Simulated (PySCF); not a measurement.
Gas-phase reaction: 2 (CH3)2Si + 2 C3H3 (propargyl) ⇌ Si2C + 3 C3H6 (propylene)

Computed with PySCF and rigid-rotor harmonic-oscillator thermochemistry at 1 bar. S°(298 K) at PBE0/def2-TZVP differs from the NASA 1993 table for Si2C (+23 J/mol/K); whether the harmonic model or the table's entry is off was not settled. † marks an energy on the PBE0/def2-TZVP geometry and frequencies; other levels use their own. CCSD(T) freezes the core. 6-31G* has spherical d functions here. Open shells (unrestricted): C3H3 (propargyl) (multiplicity 2); the rest are closed-shell singlets. No R ln 2 is added for the mirror-image form of (CH3)2Si. (CH3)2Si: computed as isolated molecules; such fragments, hydroxides, amides, oligomers or adducts are transient or little studied in the gas. CCSD(T) isn't extrapolated to the basis-set limit; its ΔH°(298 K) is -406.7 kJ in def2-SVP and -375.4 kJ in def2-TZVPP. The harmonic model lacks anharmonicity and excited electronic states, which grow with temperature; levels with a mode under 35 cm⁻¹ are left out. Internal rotation in (CH3)2Si, C3H6 (propylene) is treated as a harmonic vibration of one conformer, which makes the entropy rough. Warning, large T1 diagnostic: C3H3 (propargyl), Si2C (CCSD(T)/def2-SVP†, CCSD(T)/def2-TZVPP†). Warning, point group unlike the PBE0 one: Si2C (HF/6-31G*). Warning, spin contamination: C3H3 (propargyl) (CCSD(T)/def2-SVP†, CCSD(T)/def2-TZVPP†, HF/6-31G*, HF/def2-TZVP†).

ΔH° and ΔS° at 298 K: CCSD(T)/def2-SVP† -407 kJ, -43 J/K; CCSD(T)/def2-TZVPP† -375 kJ, -43 J/K; HF/6-31G* -237 kJ, -68 J/K; HF/def2-TZVP† -236 kJ, -43 J/K.

### Question
With the heat capacities included, give log10 K (1 bar) at 600, 1000, 1200, 1400, 2500 K from CCSD(T)/def2-SVP†, CCSD(T)/def2-TZVPP†, HF/6-31G*, HF/def2-TZVP†.

### Answer
```
T (K)  CCSD(T)/def2-SVP†  CCSD(T)/def2-TZVPP†  HF/6-31G*  HF/def2-TZVP†
-----  -----------------  -------------------  ---------  -------------
600                 32.6                 29.9       16.5           17.7
1000                17.7                 16.1        7.6            8.8
1200                14.0                 12.6        5.3            6.5
1400                11.2                 10.1        3.6            4.9
2500                 4.0                  3.4       -0.8            0.4
```
